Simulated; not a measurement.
System: CH3Si, charge -1, multiplicity 1. It need not be the lowest isomer of its formula. Whether it binds its extra electron was not tested at this geometry. 
Geometry from a B3LYP-D3(BJ)/def2-TZVP optimisation:
```
Si
C 1 1.7162
H 2 1.1029 1 113.00
H 1 1.4978 2 120.47 3 -180.00
H 1 1.5242 4 104.06 2 180.00
```
Charge -1, spin multiplicity 1.

Basis-set convergence of Hartree-Fock and CCSD(T) correlation energies (hartree) with the program. Valence correlation only, unless marked. Spin-orbit coupling is left out. No relativistic terms.

The Hartree-Fock reference is unstable (checked in the largest basis), which strains HF and MP2. The T1 diagnostic of CCSD in the largest basis is 0.025, which is high, so the coupled-cluster rows are less sure than usual.

| basis | functions | E(HF) | E(corr, CCSD(T)) |
|---|---|---|---|
| aug-cc-pV(D+d)Z | 82 | -328.42510 | -0.31340 |
| aug-cc-pV(T+d)Z | 170 | [?] | [?] |

Question: Complete the blanks.

Answer: 
- aug-cc-pV(T+d)Z, E(HF): -328.44333
- aug-cc-pV(T+d)Z, E(corr, CCSD(T)): -0.36011
